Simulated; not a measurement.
Reaction: C3H5F ((Z)-1-fluoroprop-1-ene, SMILES C/C=C\F) → C3H5F (fluorocyclopropane, SMILES C1CC1F)
Each species at its own B3LYP-D3(BJ)/def2-TZVP minimum.

Total energies in hartree. Radicals and triplets start from unrestricted determinants; spin-orbit coupling is neglected. Correlated methods leave the cores frozen. No relativity.

| species | HF/cc-pVTZ | CCSD(T)/cc-pVTZ | HF/cc-pVQZ | CCSD(T)/cc-pVQZ | CCSD(T)/cc-pVDZ | CCSDT(Q)/cc-pVDZ |
|---|---|---|---|---|---|---|
| 1: C3H5F (SMILES C(=C/F)/C) | -216.00543 | -216.81395 | -216.02134 | -216.88051 | -216.58954 | -216.59182 |
| 2: C3H5F (SMILES C1(F)CC1) | -215.98747 | -216.79765 | -216.00337 | -216.86443 | -216.57138 | -216.57335 |

Question: Work out the isomerisation energy (electronic) in kcal/mol: take Hartree-Fock from cc-pVQZ, extrapolate the CCSD(T) correlation energy as X^-3 (X = 3, 4), and add CCSDT(Q) - CCSD(T) in cc-pVDZ. 1 hartree = 627.51 kcal/mol.

Answer: 
Species 1: correlation (64·(-0.85917) - 27·(-0.80852))/37 = -0.89613; step -0.00228; E1 = -216.02134 + (-0.89613) + (-0.00228) = -216.91975
Species 2: correlation (64·(-0.86106) - 27·(-0.81018))/37 = -0.89819; step -0.00197; E2 = -216.00337 + (-0.89819) + (-0.00197) = -216.90353
-1·E1 +1·E2 = 0.01622 hartree = 10.2 kcal/mol.
